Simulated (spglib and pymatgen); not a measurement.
```
CELL_PARAMETERS angstrom
      8.67250     0.00000     0.00000
     -4.33625     7.51061     0.00000
      0.00000     0.00000     6.87799
ATOMIC_POSITIONS crystal
  Er 0.00000 0.00000 0.25000
  Er 0.00000 0.00000 0.75000
  Er 0.47920 0.52080 0.25000
  Er 0.04160 0.52080 0.25000
  Er 0.47920 0.95840 0.25000
  Er 0.52080 0.47920 0.75000
  Er 0.95840 0.47920 0.75000
  Er 0.52080 0.04160 0.75000
  Ga 0.82800 0.17200 0.04490
  Ga 0.34400 0.17200 0.45510
  Ga 0.82800 0.65600 0.04490
  Ga 0.82800 0.17200 0.45510
  Ga 0.34400 0.17200 0.04490
  Ga 0.82800 0.65600 0.45510
  Ga 0.17200 0.82800 0.95510
  Ga 0.65600 0.82800 0.54490
  Ga 0.17200 0.34400 0.95510
  Ga 0.17200 0.82800 0.54490
  Ga 0.65600 0.82800 0.95510
  Ga 0.17200 0.34400 0.54490
  Co 0.66667 0.33333 0.00340
  Co 0.66667 0.33333 0.49660
  Co 0.33333 0.66667 0.99660
  Co 0.33333 0.66667 0.50340
```

Q: Write the same structure as an XYZ file.

A: 
```xyz
24
Lattice="8.6725 0.0000 0.0000 -4.3362 7.5106 0.0000 0.0000 0.0000 6.8780" Properties=species:S:1:pos:R:3 pbc="T T T"
Er     0.0000     0.0000     1.7195
Er     0.0000     0.0000     5.1585
Er     1.8975     3.9115     1.7195
Er    -1.8975     3.9115     1.7195
Er     0.0000     7.1981     1.7195
Er     2.4387     3.5991     5.1585
Er     6.2338     3.5991     5.1585
Er     4.3362     0.3125     5.1585
Ga     6.4350     1.2918     0.3088
Ga     2.2375     1.2918     3.1302
Ga     4.3362     4.9269     0.3088
Ga     6.4350     1.2918     3.1302
Ga     2.2375     1.2918     0.3088
Ga     4.3362     4.9269     3.1302
Ga    -2.0987     6.2188     6.5692
Ga     2.0987     6.2188     3.7478
Ga     0.0000     2.5837     6.5692
Ga    -2.0987     6.2188     3.7478
Ga     2.0987     6.2188     6.5692
Ga     0.0000     2.5837     3.7478
Co     4.3362     2.5035     0.0234
Co     4.3362     2.5035     3.4156
Co     0.0000     5.0071     6.8546
Co     0.0000     5.0071     3.4624
```

The structure is the DFT-relaxed one (GGA, GGA+U or r2SCAN) of Materials Project entry mp-1212964. Analysis: spglib and pymatgen, 0.01 Å.
